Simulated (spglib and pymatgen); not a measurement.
Simulated powder pattern, Cu Kα1, λ = 1.54056 Å (kinematic, ideal powder, no thermal factors, no anomalous dispersion; the 14 strongest lines at most, above 1 %, up to 2θ = 90°):

```csv
2θ (°),I/Imax (%)
13.33,42
14.34,23
14.58,27
17.71,22
19.64,22
22.22,100
25.06,27
26.85,66
27.08,26
27.82,71
29.01,31
30.03,45
34.51,35
38.26,30
```

Task: Pick the candidate that matches the pattern.
A. BaCu(SiO3)2, P4₂/nmc, origin choice 1 (No. 137), a = b = 7.1796 Å, c = 11.1496 Å, α = β = γ = 90.00°
B. Na2Co(Si2O5)2, P-1 (No. 2), a = 7.0159 Å, b = 7.8749 Å, c = 9.8830 Å, α = 102.18°, β = 102.25°, γ = 114.84°
C. Na2Cu(Si2O5)2, P-1 (No. 2), a = 7.0029 Å, b = 7.7926 Å, c = 9.8705 Å, α = 105.87°, β = 99.03°, γ = 114.33°
D. Na2TiSi4O11, I4/m (No. 87), a = b = 10.8862 Å, c = 7.9013 Å, α = β = γ = 90.00°

Result: C, Na2Cu(Si2O5)2, P-1 (No. 2), a = 7.0029 Å, b = 7.7926 Å, c = 9.8705 Å, α = 105.87°, β = 99.03°, γ = 114.33°

Other candidates: BaCu(SiO3)2, DFT-relaxed, Materials Project mp-1201761; Na2Co(Si2O5)2, DFT-relaxed, Materials Project mp-18096; Na2TiSi4O11, DFT-relaxed, Materials Project mp-556283.

Structure: Materials Project mp-18033, relaxed with DFT. By spglib and pymatgen, symprec 0.01 Å.
